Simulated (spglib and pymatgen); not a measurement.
# La5Pb3Se: a form to analyse

An unreduced description of a crystal follows.

```xyz
18
Lattice="2.2445 -3.6691 -8.7054 1.0486 -9.5900 -1.1029 -5.9908 -10.1795 -2.6694" Properties=species:S:1:pos:R:3 pbc="T T T"
La    -5.3575   -11.3736    -5.0505
La    -3.3473   -14.9137    -4.3963
La    -3.4473   -20.3997   -10.2375
La    -2.1004    -8.6771    -3.9910
La    -1.2757   -11.9978    -6.4474
La     1.3192   -13.8684    -9.0490
La    -0.8762    -5.0290    -2.5101
La    -2.2005   -14.1631    -9.8323
La    -4.2720   -17.0791    -7.7811
La    -1.2388    -8.1132    -8.0751
Pb    -0.9029   -15.4074    -6.8395
Pb    -4.8938   -18.0351    -4.6273
Pb    -3.5382   -17.1479   -11.0529
Pb    -0.6539   -11.0418    -9.6013
Pb    -4.6448   -13.6694    -7.3890
Pb    -2.0096   -11.9290    -3.1757
Se     0.2215    -9.4487    -5.7795
Se    -3.2982    -9.7434    -6.5628
```

**Question.** Reduce this cell to its standard setting and name the space group.

**Answer.** Hexagonal, point group 6/mmm, Pearson symbol hP18; the primitive cell holds 18 atoms. Sites, in one of the equivalent choices of origin:

Space group P6₃/mcm (No. 193); a = b = 9.710 Å, c = 7.236 Å, α = β = 90.00°, γ = 120.00°

```json
[
 {"atom": "La", "site": "6g", "symmetry": "m2m", "x": "0.2504", "y": "0.2504", "z": "0.2500"},
 {"atom": "La", "site": "4d", "symmetry": "3.2", "x": "0.3333", "y": "0.6667", "z": "0.0000"},
 {"atom": "Pb", "site": "6g", "symmetry": "m2m", "x": "0.6060", "y": "0.6060", "z": "0.2500"},
 {"atom": "Se", "site": "2b", "symmetry": "-3.m", "x": "0.0000", "y": "0.0000", "z": "0.0000"}
]
```

Structure: Materials Project mp-1188274, relaxed with DFT. Analysis: spglib and pymatgen, 0.01 Å.
